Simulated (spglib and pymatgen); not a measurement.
# BaPb₃: one structure

```
CELL_PARAMETERS angstrom
      3.71078     2.14242     8.70436
     -3.71078     2.14242     8.70436
      0.00000    -4.28483     8.70436
ATOMIC_POSITIONS crystal
  Ba 0.78325 0.78325 0.78325
  Ba 0.21675 0.21675 0.21675
  Ba 0.00000 0.00000 0.00000
  Pb 0.72698 0.30060 0.30060
  Pb 0.27302 0.69940 0.69940
  Pb 0.30060 0.72698 0.30060
  Pb 0.69940 0.27302 0.69940
  Pb 0.30060 0.30060 0.72698
  Pb 0.69940 0.69940 0.27302
  Pb 0.50000 0.50000 0.00000
  Pb 0.00000 0.50000 0.50000
  Pb 0.50000 0.00000 0.50000
```

Problem. Compute the reciprocal basis b1, b2, b3 (a_i·b_j = 2π δ_ij).

Solution. rows in 1/Å:
```
 0.8466   0.4888   0.2406
-0.8466   0.4888   0.2406
 0.0000  -0.9776   0.2406
```

Zone volume 0.5974 Å⁻³.

Problem. How many irreducible k-points remain of a Γ-centred 6×6×6 mesh, with time reversal?

Solution. 32 of 216.

Problem. Which high-symmetry points and path would a band plot use?

Solution. Several could match; the one computed here: the path of Hinuma et al. (seekpath, lattice type hR1): Γ–T, T–H_2, H_0–L, L–Γ, Γ–S_0, S_2–F, F–Γ.

```tsv
point	k1	k2	k3
Γ	0.0000	0.0000	0.0000
T	0.5000	0.5000	0.5000
H_2	0.7929	0.2071	0.5000
H_0	0.5000	-0.2071	0.2071
L	0.5000	0.0000	0.0000
S_0	0.3535	-0.3535	0.0000
S_2	0.6465	0.0000	0.3535
F	0.5000	0.0000	0.5000
```

The structure is the DFT-relaxed one (GGA, GGA+U or r2SCAN) of Materials Project entry mp-21446. By spglib and pymatgen, symprec 0.01 Å.
